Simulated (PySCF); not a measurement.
C4H4OSi, SMILES C#C[SiH](O)C#C.

Geometry optimised at TPSSh-D3(BJ)/def2-SVP. This is a generated structure with no PubChem entry under its InChIKey; it may be hypothetical. The values are those of a single conformer.

Method: TDA-PBE/def2-SVPD (PySCF 2.14.0).

Vertical excitations.  State labels are in the subgroup Cs.

```csv
state,symmetry,energy (eV),λ (nm),f,main pairs
S1,A",5.22,238,0.005,"HOMO→LUMO 76 %, HOMO−1→LUMO 21 %"
S2,A',5.43,228,0.003,HOMO−2→LUMO 85 %
S3,A",5.47,227,0.017,"HOMO−1→LUMO 65 %, HOMO→LUMO+1 19 %, HOMO→LUMO 10 %"
S4,A',5.75,216,0.012,"HOMO−3→LUMO 70 %, HOMO−2→LUMO+1 16 %"
S5,A",5.76,215,0.008,"HOMO−1→LUMO+1 54 %, HOMO→LUMO+1 42 %"
S6,A',6.00,207,0.007,"HOMO−2→LUMO+1 51 %, HOMO−3→LUMO+1 39 %"
S7,A",6.09,204,0.046,"HOMO−4→LUMO 61 %, HOMO−1→LUMO+1 15 %, HOMO→LUMO+1 10 %"
S8,A',6.23,199,0.005,"HOMO−3→LUMO+1 42 %, HOMO→LUMO+2 24 %, HOMO−1→LUMO+2 13 %, HOMO−2→LUMO+1 11 %"
S9,A",6.23,199,0.037,"HOMO−4→LUMO 35 %, HOMO−2→LUMO+2 32 %, HOMO−1→LUMO+1 13 %, HOMO→LUMO+1 10 %"
S10,A',6.37,195,0.002,"HOMO→LUMO+2 71 %, HOMO−1→LUMO+2 16 %"
T1,A",4.59,270,0,"HOMO→LUMO 55 %, HOMO−1→LUMO 19 %, HOMO→LUMO+1 11 %"
T2,A',4.77,260,0,"HOMO−2→LUMO 38 %, HOMO−3→LUMO 27 %, HOMO−2→LUMO+1 12 %, HOMO−1→LUMO+2 9 %"
T3,A",4.92,252,0,"HOMO−1→LUMO 54 %, HOMO→LUMO 26 %, HOMO−1→LUMO+1 11 %"
T4,A",5.03,246,0,"HOMO→LUMO+1 52 %, HOMO−1→LUMO+1 20 %, HOMO−1→LUMO 10 %, HOMO→LUMO 9 %"
```
Triplets are in the Tamm–Dancoff approximation.
